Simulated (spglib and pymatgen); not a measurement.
```cif
data_Sc4Si4Sm4
_chemical_formula_sum 'Sm4 Sc4 Si4'
_space_group_name_H-M_alt 'I4/mmm'
_space_group_IT_number 139
_space_group_name_Hall '-I 4 2'
_cell_length_a 4.26178
_cell_length_b 4.26178
_cell_length_c 15.73130
_cell_angle_alpha 90.000
_cell_angle_beta 90.000
_cell_angle_gamma 90.000
loop_
_atom_site_label
_atom_site_type_symbol
_atom_site_symmetry_multiplicity
_atom_site_Wyckoff_symbol
_atom_site_fract_x
_atom_site_fract_y
_atom_site_fract_z
_atom_site_occupancy
Sm1 Sm 4 e 0.00000 0.00000 0.32294 1
Sc1 Sc 4 c 0.00000 0.50000 0.00000 1
Si1 Si 4 e 0.00000 0.00000 0.12402 1
```

List the strongest reflections for Cu Kα radiation (λ = 1.54184 Å).

Simulated powder pattern, Cu Kα, λ = 1.54184 Å (kinematic, ideal powder, no thermal factors, no anomalous dispersion; the 30 strongest lines at most, above 1 %, up to 2θ = 90°):

```tsv
2θ (°)	I/Imax (%)	hkl
11.25	20	(002)
21.60	21	(101)
26.96	100	(103)
29.64	44	(110)
31.80	76	(112)
34.20	28	(006)
35.46	55	(105)
37.60	33	(114)
42.42	46	(200)
45.88	13	(116)
48.09	5.6	(211)
50.98	36	(213)
55.58	27	(206)
55.83	17	(118)
56.45	28	(215)
56.94	17	(109)
61.55	15	(220)
68.42	7.3	(303)
69.31	11	(1 0 11)
69.78	8.0	(310)
70.95	14	(312)
72.33	12	(226)
73.09	6.5	(305)
73.52	15	(219)
74.41	8.0	(314)
80.06	5.6	(316)
83.91	8.5	(323)
84.74	13	(2 1 11)
87.81	9.5	(318)
88.33	8.3	(325)
```

Coordinates from mp-8320 of the Materials Project (computed, not measured). Analysis: spglib and pymatgen, 0.01 Å.
